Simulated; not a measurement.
**Stack of 2H-MoS2 under Ta2NO2 MXene, shifted by two thirds of the diagonal in a perpendicular field**

What dipole does a perpendicular field induce in the stack of 2H-MoS2 under Ta2NO2 MXene, shifted by two thirds of the diagonal? A positive field points along +c.

Main program and level: unnamed code; plane-wave DFT, PBEsol-D3(BJ), built-in PAW, in the first sound run; inputs show where later runs differ.

This is a report of a sequence of runs, with most program output left out.

## Step 1: Set-up

The cell holds 8 atoms: 2 S, 1 Mo, 2 O, 2 Ta and 1 N. Cell: a = 3.167 Å, b = 3.167 Å, c = 29.134 Å, α = 90.0°, β = 90.0°, γ = 120.0°. Regions: layer 1: 2H-MoS2, 3 atoms (2 S and 1 Mo); layer 2: Ta2NO2 MXene, 5 atoms (2 O, 2 Ta and 1 N). Vacuum lies along c.

Structure file:

```cif
data_structure
_symmetry_space_group_name_H-M 'P 1'
_symmetry_Int_Tables_number 1
_cell_length_a 3.1673
_cell_length_b 3.1673
_cell_length_c 29.1343
_cell_angle_alpha 90.000
_cell_angle_beta 90.000
_cell_angle_gamma 120.000
_cell_volume 253.11
loop_
_atom_site_label
_atom_site_type_symbol
_atom_site_fract_x
_atom_site_fract_y
_atom_site_fract_z
_atom_site_occupancy
S1 S 0.33333 0.66667 0.30891 1
Mo2 Mo 0.00000 0.00000 0.36491 1
S3 S 0.33333 0.66667 0.42090 1
O4 O 0.00000 0.00000 0.52215 1
Ta5 Ta 0.33333 0.66667 0.56390 1
N6 N 0.66667 0.33333 0.60662 1
Ta7 Ta 0.00000 0.00000 0.64934 1
O8 O 0.33333 0.66667 0.69109 1
```

## Step 2: Relaxation

The starting cell is a guess, so the in-plane lattice and the atoms are relaxed first, with the slab cut off from its images along the normal. The program lengthens the vector along the normal by itself, so c and the volume that it reports differ from the typed ones.

File input.yaml:

```yaml
crystal:
  lattice:
    - [3.16729, 0.0, 0.0]
    - [-1.583645, 2.7429536012, 0.0]
    - [0.0, 0.0, 29.1342865121]
  atoms:
    - { symbol: S, position: [0.3333333333, 0.6666666667, 0.3089143781] }
    - { symbol: Mo, position: [0.0, 0.0, 0.3649067865] }
    - { symbol: S, position: [0.3333333333, 0.6666666667, 0.4208991949] }
    - { symbol: O, position: [0.0, 0.0, 0.5221544633] }
    - { symbol: Ta, position: [0.3333333333, 0.6666666667, 0.5638967302] }
    - { symbol: "N", position: [0.6666666667, 0.3333333333, 0.6066200426] }
    - { symbol: Ta, position: [0.0, 0.0, 0.649343355] }
    - { symbol: O, position: [0.3333333333, 0.6666666667, 0.6910856219] }
  periodic: [true, true, false]
kpoints:
  mp_grid: { grid: [12, 12, 1] }
hamiltonian:
  xc: pbesol
  dispersion: d3bj
scf:
  occupations: { method: fermi_dirac, width: 0.05 }
  convergence: { dr2_threshold: 1.0e-09 }
relax:
  f_tol: 0.004
  max_steps: 90
  cell: {}
output:
  write_potential: true
  write_density: true
  volumetric_format: npy
```

Launch:

```sh
> dft run input.yaml --threads 4 --pin off --max-ram 6144MiB --backend cpu --events-out ev --progress --plain --runs-dir out
```

The job ended after 3.2 min (4 threads of Arm Neoverse V2, shared host; peak memory 0.91 GiB).

The steps of the relaxation:

```tsv
step	energy less that of the first step (eV)	largest force component (eV/Å)	volume (Å³)
1	0.0000	2.6409	400.23
2	-0.9302	0.2914	387.00
3	-0.9962	0.2139	379.18
4	-1.0305	0.1172	382.50
5	-1.0313	0.0422	382.95
6	-1.0318	0.0387	383.55
7	-1.0322	0.0082	383.15
8	-1.0321	0.0006	383.22
9*	-1.0241	0.0012	383.22
10	-1.0243	0.0101	382.90
11	-1.0243	0.0035	382.94
12*	-1.0242	0.0035	382.94
```

Relaxation steps marked * repeat the geometry before them on a plane-wave basis chosen anew for their cell, so energy and pressure can jump there.

The run keeps the 6 symmetry operations that it works with, so distortions that break them were not tested.

```tsv
cell as run	before	after	change
a (Å)	3.167	3.098	-2.2 %
b (Å)	3.167	3.098	-2.2 %
```

The atoms that moved most (Å, along periodic axes as changes of fractional coordinates times the final cell, across vacuum about the mean position):

```tsv
atom	dx	dy	dz	length
S1	0.000	0.000	0.467	0.467
O8	0.000	0.000	-0.445	0.445
Mo2	0.000	0.000	0.406	0.406
S3	0.000	0.000	0.340	0.340
Ta7	0.000	0.000	-0.308	0.308
N6	0.000	0.000	-0.245	0.245
Ta5	0.000	0.000	-0.182	0.182
O4	0.000	0.000	-0.034	0.034
```

This step gave:

```yaml
energy_at_zero_smearing: -27790.0198 eV
```

The lattice constant a goes from 3.167 to 3.098 Å.

## Step 3: Single point, field 0

A sawtooth potential applies the field, turning back in the middle of the vacuum. With the dipole correction the typed value is the field outside the slab. The induced dipole is small, so the SCF threshold is tight.

The cell differs from the one that the last finished run ended in (c 46.069 → 28.222 Å).

File input.yaml:

```yaml
crystal:
  lattice:
    - [3.0981057936, 0.0, 0.0]
    - [-1.5490528968, 2.6830383208, 0.0]
    - [0.0, 0.0, 28.2218445655]
  atoms:
    - { symbol: S, position: [0.3333333333, 0.6666666667, 0.3189019052] }
    - { symbol: Mo, position: [0.0, 0.0, 0.3745360982] }
    - { symbol: S, position: [0.3333333333, 0.6666666667, 0.4299750117] }
    - { symbol: O, position: [0.0, 0.0, 0.5212812696] }
    - { symbol: Ta, position: [0.3333333333, 0.6666666667, 0.5591267062] }
    - { symbol: "N", position: [0.6666666667, 0.3333333333, 0.6009932177] }
    - { symbol: Ta, position: [0.0, 0.0, 0.6428511652] }
    - { symbol: O, position: [0.3333333333, 0.6666666667, 0.6810980948] }
kpoints:
  mp_grid: { grid: [18, 18, 1] }
  band_path:
    path: [[0, 0, 0], [0.5, 0, 0], [0.33333333, 0.33333333, 0], [0, 0, 0]]
    npoints: 16
hamiltonian:
  xc: pbesol
  dispersion: d3bj
scf:
  occupations: { method: fermi_dirac, width: 0.05 }
  convergence: { dr2_threshold: 1.0e-10 }
efield:
  axis: 3
  dipole_correction: true
  ramp_position: 0.97
  ramp_width: 0.06
  amplitude: 0
output:
  dos: { projected: true, e_range: [-6, 5] }
  bader: true
  write_potential: true
  write_density: true
  volumetric_format: npy
  elf: true
```

Run time: 48 s. Hardware: 4 threads; peak memory 0.82 GiB.

Numbers from this step:

| Quantity | Value |
| --- | --- |
| energy at zero smearing | -27790.0286 eV |
| work function, upper face | 5.316 eV |
| work function, lower face | 5.256 eV |
| dipole along the normal | -0.002775 e·Å |
| step between the vacuum levels | 0.06039 eV |

Running mean over a fixed 2.8 Å (it still follows the layers) of the planar mean; the ramp of the sawtooth is left out. The electron's electrostatic potential energy less the Fermi level by z:

z (Å), electron's electrostatic potential energy less the Fermi level (eV) and a bar from the least value:
```
        4        5.3 ##############################
        5        5.3 ##############################
        6        5.2 ##############################
        7        4.3 #############################
        8       -0.3 ######################
        9       -6.1 ##############
       10      -11.9 #####
       11      -11.9 #####
       12       -7.3 ############
       13       -1.8 ####################
       14       -2.7 ###################
       15       -9.6 #########
       16      -14.1 ##
       17      -15.6 
       18      -13.9 ##
       19       -9.0 #########
       20       -0.7 #####################
       21        4.6 #############################
       22        5.3 ##############################
       23        5.3 ##############################
       24        5.3 ##############################
       25        5.3 ##############################
```

The density of states has structure finer than the step of the table below, so its rows give means over 0.25 eV, whole bins alone (the curve runs from -6 to 1.99 eV). Peaks (eV: height): -5.640: 12.5, -5.530: 12.7, -5.310: 13.2, -5.150: 11.5, -3.880: 13.2, 1.750: 10.7, 1.940: 14.5.

The density of states by energy, zero at the Fermi level; means over each step:

```tsv
energy (eV)	density of states (states/eV a cell)
-5.75	5.77
-5.50	7.64
-5.25	7.83
-5.00	4.95
-4.75	5.77
-4.50	6.28
-4.25	5.94
-4.00	5.17
-3.75	4.12
-3.50	1.72
-3.25	1.55
-3.00	1.83
-2.75	3.29
-2.50	4.05
-2.25	3.48
-2.00	2.21
-1.75	4.44
-1.50	4.36
-1.25	4.43
-1.00	2.76
-0.75	1.87
-0.50	1.19
-0.25	1.41
0.00	1.37
0.25	1.26
0.50	1.15
0.75	1.30
1.00	1.46
1.25	2.88
1.50	6.89
1.75	8.41
```

Projected DOS per atom over height of the atomic layer and energy from the Fermi level. Layers: S Mo S O Ta N Ta O from below.

Ten even steps from '_' (0.00 states/eV) to '@' (2.74 states/eV), each cell a mean:
```
::%%..__%%..##__
..++..__==__==__
________::__::__
________..__..__
________..__..__
________..__..__
________..__..__
__..____..__..__
..==..__..__..__
::++::__::__::__
--..--__..__..__
--..::__________
++==++__________
::::::__________
..::..__________
::--::__________
--====::__..__..
------==__::__++
----::--__::__==
......==......##
......@@::__::%%
::--::==..__..::
```
Columns: height of the atomic layer (Å) from 9 to 19.2 (not evenly spaced); rows upwards: energy from the Fermi level (eV) from -5.96 to 1.96.

Electronic bands along the path, in eV, zero at the Fermi level:

```tsv
point	band 31	band 32	band 33	band 34	band 35	band 36	band 37	band 38
Γ	-2.05	-2.05	-1.29	-1.29	-0.81	-0.36	1.44	1.44
halfway	-2.31	-2.14	-1.84	-1.51	0.32	0.54	1.53	1.67
M	-2.74	-2.30	-1.45	-1.36	1.20	1.89	1.90	2.02
halfway	-3.05	-2.70	-1.47	-0.95	1.08	1.18	1.76	1.80
K	-3.64	-2.95	-0.67	0.08	0.10	0.10	1.31	2.28
halfway	-2.60	-1.74	-1.51	-1.20	-0.67	1.26	1.57	1.90
Γ	-2.05	-2.05	-1.29	-1.29	-0.81	-0.36	1.44	1.44
```

Valence density in the ca plane at fractional y = 0.667, with atoms of S and Ta and O within 0.2 Å of it. It is the smooth field of the valence electrons, not physical close to the nuclei.

Ten steps, logarithmic in the rise over the least value, from '0' (0.0 e/Å³) to '9' (6.4 e/Å³), each cell a mean:
```
23334555433221113444334455555321100000000000
22334565433221113444334555565321000000000000
34444444444432112344554444444443100000000000
56655434566653211347886433335676310000000000
65565434564564211368998533346998520000000000
65465434564564211368998533346998520000000000
56665434566653211357887433345776410000000000
44544444445432112345554444444443200000000000
```
Columns run along c (16.0 Å, from fractional 0.30 to 0.86 of the cell), rows up along a (3.1 Å). Atoms in or near the plane, at fractional coordinates: S at (0.32, 0.33), S at (0.43, 0.33), Ta at (0.56, 0.33), O at (0.68, 0.33).

ELF in the ca plane at fractional y = 0.667, with atoms of S and Ta and O within 0.2 Å of it. It is the smooth field of the valence electrons, not physical close to the nuclei.

Ten even steps from '0' (0.00) to '9' (0.91), each cell a mean:
```
23321342133320015653124652232111000000000000
12321342123210015663224652242110000000000000
77763222467763003432222442111355310000000000
98886313788898301125774232125888741000000000
93267424751599600157347322137768963100000000
93157424751499600157347322147658963100000000
98787313787898300126775222125888752000000000
88874222478874102422332342112466420000000000
```
Columns run along c (16.0 Å, from fractional 0.30 to 0.86 of the cell), rows up along a (3.1 Å). Atoms in or near the plane, at fractional coordinates: S at (0.32, 0.33), S at (0.43, 0.33), Ta at (0.56, 0.33), O at (0.68, 0.33).

Electrostatic potential energy in the ca plane at fractional y = 0.667, with atoms of S and Ta and O within 0.2 Å of it. With pseudopotentials it is smooth inside the atoms' cores, unlike the true potential.

Ten even steps from '0' (-43 eV) to '9' (9 eV), each cell a mean:
```
99999988655789999999988888887545789999999999
99999988645789999999988888877545689999999999
99998788767887789999987556787766789999999999
99973247888853258999873112688888646999999999
99841215888722227999851000478887201799999999
99842315888622227999850000378887101699999999
99962136888742248999863002588888635999999999
99987778777887789999986556788766789999999999
```
Columns run along c (16.0 Å, from fractional 0.26 to 0.82 of the cell; values clipped at the 3rd and 97th percentile), rows up along a (3.1 Å). Atoms in or near the plane, at fractional coordinates: S at (0.32, 0.33), S at (0.43, 0.33), Ta at (0.56, 0.33), O at (0.68, 0.33).

The work function of the upper face is 5.32 eV.

## Step 4: Atoms held, field 0.03 V/Å

Changes to input.yaml since step 3:

```diff
@@ -30,6 +30,4 @@
   ramp_width: 0.06
-  amplitude: 0
+  amplitude: 0.03
 output:
-  dos: { projected: true, e_range: [-6, 5] }
-  bader: true
   write_potential: true
@@ -37,2 +35 @@
   volumetric_format: npy
-  elf: true
```

Wall time 32 s (4 threads); peak memory 0.8 GiB.

The dipole is 0.0120 e·Å, 0.0148 e·Å from its value without field.

## Step 5: Single point, field -0.03 V/Å

Changes to input.yaml since step 4:

```diff
@@ -30,3 +30,3 @@
   ramp_width: 0.06
-  amplitude: 0.03
+  amplitude: -0.03
 output:
```

The job ended after 30 s (4 threads; peak memory 0.8 GiB).

The dipole is -0.0176 e·Å, -0.0148 e·Å from its value without field.

## Step 6: Single point, field 0.15 V/Å

Changes to input.yaml since step 5:

```diff
@@ -30,3 +30,3 @@
   ramp_width: 0.06
-  amplitude: -0.03
+  amplitude: 0.15
 output:
```

Elapsed: 31 s, on 4 threads; peak memory 0.79 GiB; 1.9 min of CPU time.

The dipole is 0.0713 e·Å, 0.0741 e·Å from its value without field.

## Step 7: Atoms held, field 0.25 V/Å

Changes to input.yaml since step 6:

```diff
@@ -30,3 +30,3 @@
   ramp_width: 0.06
-  amplitude: 0.15
+  amplitude: 0.25
 output:
```

It took 31 s on 4 threads; peak memory 0.8 GiB; 1.8 min of CPU time.

The dipole is 0.121 e·Å, 0.124 e·Å from its value without field.

## Step 8: Atoms held, field -0.25 V/Å

Changes to input.yaml since step 7:

```diff
@@ -30,4 +30,6 @@
   ramp_width: 0.06
-  amplitude: 0.25
+  amplitude: -0.25
 output:
+  dos: { projected: true, e_range: [-6, 5] }
+  bader: true
   write_potential: true
@@ -35 +37,2 @@
   volumetric_format: npy
+  elf: true
```

Elapsed: 48 s, on 4 threads; peak memory 0.81 GiB; 2.9 min of CPU time.

The dipole is -0.126 e·Å, -0.123 e·Å from its value without field.

## Step 9: Response, atoms held

This step: plane-wave DFT, PBEsol-D3(BJ), built-in PAW; response to a field along the normal, atoms held.

The dipoles give the slope, and the difference of two potentials shows where the field is screened.

This step gave:

```yaml
equivalent_conductor_thickness_p_eps_0ae: 10.75 Å
distance_between_the_outer_atoms: 10.22 Å
```

Table of dipole of the cell by applied field:

```tsv
applied field (V/Å)	dipole of the cell (e·Å)
-0.250	-0.126
-0.030	-0.0176
0.000	-0.00277
0.030	0.0120
0.150	0.0713
0.250	0.121
```

Local field over the applied field, running mean. From the potentials at -0.03 and 0.03 V/Å; running mean over 2.5 Å. Table of local field over applied field by z:

z (Å), local field over applied field and a bar:
```
      4.5      0.999 ##############################
      5.0      0.997 ##############################
      5.5      0.990 ##############################
      6.0      0.972 #############################
      6.5      0.923 ############################
      7.0      0.819 ########################
      7.5      0.663 ####################
      8.0      0.488 ##############
      8.5      0.312 #########
      9.0      0.169 #####
      9.5      0.085 ##
     10.0      0.050 #
     10.5      0.036 #
     11.0      0.043 #
     11.5      0.065 #
     12.0      0.116 ###
     12.5      0.198 #####
     13.0      0.274 ########
     13.5      0.312 #########
     14.0      0.307 #########
     14.5      0.258 #######
     15.0      0.176 #####
     15.5      0.097 ##
     16.0      0.043 #
     16.5      0.021 
     17.0      0.019 
     17.5      0.026 
     18.0      0.059 #
     18.5      0.132 ###
     19.0      0.256 #######
     19.5      0.418 ############
     20.0      0.594 ##################
     20.5      0.757 #######################
     21.0      0.887 ###########################
     21.5      0.960 #############################
     22.0      0.988 ##############################
     22.5      0.997 ##############################
     23.0      0.999 ##############################
     23.5      1.000 ##############################
     24.0      1.000 ##############################
```

Electrons, planar mean, per unit field. Induced electron density against z:

```tsv
z (Å)	induced electron density (e/Å³ per V/Å)
4.5	4.1e-6
5.0	1.3e-5
5.5	4.1e-5
6.0	1.3e-4
6.5	3.7e-4
7.0	0.00102
7.5	0.00240
8.0	0.00363
8.5	0.00200
9.0	9.3e-4
9.5	3.3e-4
10.0	-4.5e-4
10.5	8.4e-5
11.0	1.9e-4
11.5	9.0e-5
12.0	-8.6e-4
12.5	-0.00116
13.0	-0.00227
13.5	-6.8e-4
14.0	0.00169
14.5	0.00131
15.0	0.00159
15.5	6.9e-5
16.0	2.7e-4
16.5	5.4e-4
17.0	-4.8e-5
17.5	-5.8e-4
18.0	-3.9e-4
18.5	-7.4e-5
19.0	-0.00206
19.5	-0.00235
20.0	-0.00346
20.5	-0.00164
21.0	-5.4e-4
21.5	-1.6e-4
22.0	-4.6e-5
22.5	-1.2e-5
23.0	-3.4e-6
23.5	-8.9e-7
24.0	-2.5e-7
```

By hand: between -0.03 and 0.03 V/Å the dipole changes by 0.02962 e·Å, a slope of 0.4936 e·Å²/V. A perfect conductor of thickness t has p = ε₀AEt, so t = 180.95 × 0.4936 / 8.312 = 10.75 Å (e/ε₀ = 180.95 V·Å, A in Å²).

The induced dipole is that of a conductor 10.75 Å thick.

## Step 10: With spin-orbit coupling, k-mesh 12×12×1

This step: plane-wave DFT, PBE, fully relativistic PAW with spin-orbit coupling.

Heavy atoms split their bands by spin-orbit coupling, so this run uses fully relativistic files and two-component states.

Changes to input.yaml since step 8:

```diff
@@ -15,3 +15,3 @@
 kpoints:
-  mp_grid: { grid: [18, 18, 1] }
+  mp_grid: { grid: [12, 12, 1] }
   band_path:
@@ -20,7 +20,10 @@
 hamiltonian:
-  xc: pbesol
-  dispersion: d3bj
+  xc: pbe
+  pseudopotentials: { kind: paw_fr }
+magnetization:
+  noncollinear: true
+  spin_orbit: true
 scf:
   occupations: { method: fermi_dirac, width: 0.05 }
-  convergence: { dr2_threshold: 1.0e-10 }
+  convergence: { dr2_threshold: 1.0e-09 }
 efield:
@@ -30,6 +33,4 @@
   ramp_width: 0.06
-  amplitude: -0.25
+  amplitude: 0
 output:
-  dos: { projected: true, e_range: [-6, 5] }
-  bader: true
   write_potential: true
@@ -37,2 +38 @@
   volumetric_format: npy
-  elf: true
```

Wall time 2.6 min (4 threads); peak memory 2.2 GiB.

Numbers from this step:

* energy at zero smearing: -28196.2976 eV
* work function, upper face: 5.184 eV
* work function, lower face: 5.140 eV
* dipole along the normal: -0.002015 e·Å
* step between the vacuum levels: 0.04385 eV

[end of part 1 of 2]

[Logs are printed without paths, hosts, clocks, repeated set-up lines and the standing remarks that a program may print on its own settings, such as how far it seeks lower states.]

[Hosts, paths, dates, database ids (printed as entryN), source tags and the programs' standing remarks are cut or masked in the printed files.]

[Maps of the electrostatic potential energy from the program leave out the sawtooth potential of an applied field or a dipole correction, so their vacuum need not be flat; planar profiles and work functions include it.]

[The density of states shown here was stored with 400 of the rows of the run's finer table, so its peaks can read low, often by over a quarter, or be missed, and its means over a window can be off by a tenth or more.]
